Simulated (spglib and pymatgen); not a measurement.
Nd2BiO2 structure problem

A powder of Nd2BiO2 is tetragonal.

Simulated powder pattern, Co Kα, λ = 1.79026 Å (kinematic, ideal powder, no thermal factors, no anomalous dispersion; the 18 strongest lines at most, above 1 %, up to 2θ = 90°):

```
2θ (°)  I/Imax (%)
------  ----------
26.87          2.7
29.73          1.2
34.29          100
36.83           36
39.86          2.8
45.26           10
46.00          1.0
53.06           17
59.71           24
64.71           34
72.25           11
76.46           11
78.35          5.6
88.39          7.9
89.87          7.0
```

What lattice and cell parameters give these lines?

Centring I, a = b = 4.008 Å, c = 13.959 Å, α = β = γ = 90.00°. Lines: 26.87° (101), 29.73° (004), 34.29° (103), 36.83° (110), 39.86° (112), 45.26° (006), 46.00° (105), 53.06° (200), 59.71° (116), 64.71° (213), 72.25° (206), 76.46° (109), 78.35° (220), 88.39° (303), 89.87° (310). The structure behind the pattern has space group I4/mmm (No. 139); the lines alone need not fix it.

The structure is the DFT-relaxed one (GGA, GGA+U or r2SCAN) of Materials Project entry mp-973451. (spglib and pymatgen; tolerance 0.01 Å.)
